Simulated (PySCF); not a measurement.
H4Si2, SMILES [SiH2]=[SiH2]. Atoms are numbered in the order given.

```xyz
6

Si    -1.0774    -0.0670     0.0000
Si     1.0774     0.0670     0.0000
H     -1.8219     0.2774     1.2299
H     -1.8219     0.2774    -1.2299
H      1.8219    -0.2774    -1.2299
H      1.8219    -0.2774     1.2299
```
Charge 0, spin multiplicity 1.

Coordinates come from a B3LYP-D3(BJ)/def2-TZVP optimisation.

Two levels are set side by side: PBE/pcSseg-2 (PySCF) and B3LYP/pcSseg-2 (PySCF). GIAO shifts against TMS (²⁹Si), TMS (¹H) at the same level; non-relativistic, no solvent, atoms listed together averaged. Differences are taken from unrounded values.

```json
[
 {"quantity": "δ(²⁹Si) of Si1, Si2 (ppm)", "PBE": "85.3"},
 {"quantity": "δ(¹H) of H3, H4, H5, H6 (ppm)", "PBE": "5.76"}
]
```

### Question
These are the PBE values. What does B3LYP give? (Estimate from the structure and the level; the computed values follow.)

### Answer

```
quantity                       B3LYP  PBE minus B3LYP
-----------------------------  -----  ---------------
δ(²⁹Si) of Si1, Si2 (ppm)       89.9             -4.6
δ(¹H) of H3, H4, H5, H6 (ppm)   5.49             0.27
```

Rough cost on one machine, each run with all the roots and properties that it gave: B3LYP against PBE within a factor of 2.
